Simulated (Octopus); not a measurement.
Octopus 16.4 input:

```
CalculationMode = gs
UnitsOutput = eV_Angstrom
PseudopotentialSet = pseudodojo_lda
XCFunctional = lda_x + lda_c_pw
Radius = 4.5*angstrom
Spacing = 0.16*angstrom
MaximumIter = 120
%Coordinates
 "Si" | 0.7363*angstrom | 0.0000*angstrom | -0.7522*angstrom
 "H" | -0.7363*angstrom | 0.0000*angstrom | -0.8875*angstrom
 "F" | 0.6750*angstrom | 0.0000*angstrom | 0.8875*angstrom
%
```

Problem. How many valence electrons does the run hold, and roughly how many grid points?

Solution. 12 electrons, about 140000 points.

Problem. What occupied eigenvalues does it converge to?

Solution. -29.32, -13.49, -10.91, -10.77, -9.91, -6.00 eV.

Problem. And the dipole moment?

Solution. 1.18 D.
